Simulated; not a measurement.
An input for the program (CdTe (F-43m)):

```yaml
crystal:
  lattice:
    - [0.0, 3.24, 3.24]
    - [3.24, 0.0, 3.24]
    - [3.24, 3.24, 0.0]
  atoms:
    - { symbol: Cd, position: [0.0, 0.0, 0.0] }
    - { symbol: Te, position: [0.25, 0.25, 0.25] }
kpoints:
  mp_grid: { grid: [14, 14, 14] }
hamiltonian:
  xc: pbe
scf:
  occupations: { method: fixed }
gw:
  n_empty_bands: 46
  ecut_chi: 110
  qp_bands: [v1, c1]
  qp_kpoints: []
  bse:
    transition_bands: [v3, c2]
    qp_source: scissors
    spin: singlet
    broadening: 0.05
    e_max: 4
    de: 0.05
    n_excitons: 8
    scissors: 0.6
```

```sh
dft run input.yaml --threads 3 --pin off --max-ram 92160MiB --backend cuda --events-out ev --progress --plain --runs-dir out --devices 1 --max-vram 13GiB  # rebuilt from the run's record
```

Estimate wall time and host memory on 1 × NVIDIA H100 80GB HBM3 (shared by 6 runs) with 3 threads of AMD EPYC 7R13 (Zen 3), shared host.

It took 7.6 min; on shared hardware allow 3.8 min to 15 min. Peak host memory was 4.8 GiB. The sizes that set the cost: 1363 plane waves a state, 104 irreducible k points, 64 bands summed, 169 plane waves in the screening, 16554 rows in the electron-hole matrix and 6 SCF cycles.

The kernel grows as the square of the matrix size, and full diagonalisation as its cube.

[Paths, hosts, dates, memory and timing lines, banners, echoed tables and standing remarks are left out of the program output.]

[Logs are printed without paths, hosts, clocks, repeated set-up lines and the standing remarks that a program may print on its own settings, such as how far it seeks lower states.]

[Runs of the session that timed out or met a known fault of the program may be left out.]

[Cells called generated may have been cut or substituted from an entry of the Crystallography Open Database or the Materials Project.]

[Hosts, paths, dates, database ids (printed as entryN), source tags and the programs' standing remarks are cut or masked in the printed files.]
